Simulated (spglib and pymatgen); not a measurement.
**PrBPt₃ structure problem**

Space group P4mm (No. 99); a = b = 4.0362 Å, c = 5.1024 Å, α = β = γ = 90.00°

| atom | site | symmetry | x | y | z |
|---|---|---|---|---|---|
| Pr | 1a | 4mm | 0.0000 | 0.0000 | 0.9839 |
| B | 1b | 4mm | 0.5000 | 0.5000 | 0.6872 |
| Pt | 2c | 2mm. | 0.0000 | 0.5000 | 0.5007 |
| Pt | 1b | 4mm | 0.5000 | 0.5000 | 0.1001 |

Which lines does a powder of this crystal give with Cu Kα radiation (λ = 1.54184 Å)?

Simulated powder pattern, Cu Kα, λ = 1.54184 Å (kinematic, ideal powder, no thermal factors, no anomalous dispersion; the 30 strongest lines at most, above 1 %, up to 2θ = 90°):

```tsv
2θ (°)	d (Å)	I/Imax (%)	hkl
17.38	5.102	5.2	(001)
22.02	4.036	1.4	(100)
28.19	3.166	5.8	(101)
35.18	2.551	20	(002)
36.06	2.491	100	(111)
41.89	2.157	7.6	(102)
44.92	2.018	31	(200)
47.82	1.902	6.2	(112)
48.51	1.877	1.7	(201)
53.88	1.702	2.1	(211)
53.91	1.701	2.0	(003)
58.30	1.583	19	(202)
58.93	1.567	4.5	(103)
63.09	1.474	4.5	(212)
63.69	1.461	9.9	(113)
65.40	1.427	10	(220)
72.71	1.301	3.4	(203)
76.49	1.245	9.0	(222)
77.01	1.238	23	(311)
77.04	1.238	4.2	(213)
78.67	1.216	2.4	(104)
80.75	1.190	1.2	(302)
82.90	1.165	3.7	(114)
84.97	1.141	2.6	(312)
89.69	1.093	2.1	(223)
```

Coordinates from mp-11596 of the Materials Project (computed, not measured). Worked out with spglib and pymatgen to 0.01 Å.
